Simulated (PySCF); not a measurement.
Gas-phase reaction: 5 SiH2 ⇌ Si + i-Si4H10

Computed with PySCF and rigid-rotor harmonic-oscillator thermochemistry at 1 bar. † marks an energy on the PBE0/def2-TZVP geometry and frequencies; other levels use their own. MP2 freezes the core. 6-31G* has spherical d functions here. Open shells (unrestricted): Si (multiplicity 3, electronic degeneracy 9); the rest are closed-shell singlets. Spin-orbit splitting is ignored; it lowers the true energy and changes the entropy of Si. B3LYP is the form with VWN-RPA correlation. MP2 isn't extrapolated to the basis-set limit; its ΔH°(298 K) is -793.7 kJ in def2-SVP and -802.8 kJ in def2-TZVPP. The harmonic model lacks anharmonicity and excited electronic states, which grow with temperature; levels with a mode under 35 cm⁻¹ are left out. Internal rotation in i-Si4H10 is treated as a harmonic vibration of one conformer, which makes the entropy rough.

```csv
level,"ΔE electronic, kJ","ΔH°(298 K), kJ","ΔS°(298 K), J/K","ΔG°(2000 K), kJ"
B3LYP/6-31G*,-762,-709,-459,136
B3LYP/def2-TZVP†,-748,-697,-460,148
HF/6-31G*,-790,-735,-464,125
M06-2X/def2-TZVP†,-773,-721,-460,124
MP2/def2-SVP†,-846,-794,-460,51
PBE/def2-SVP,-834,-783,-460,60
ωB97M-V/def2-TZVP†,-762,-710,-460,134
ωB97X-V/def2-TZVP†,-835,-784,-460,61
```
ΔH° is lowest at MP2/def2-SVP† and highest at B3LYP/def2-TZVP†. No reference value is set beside these.
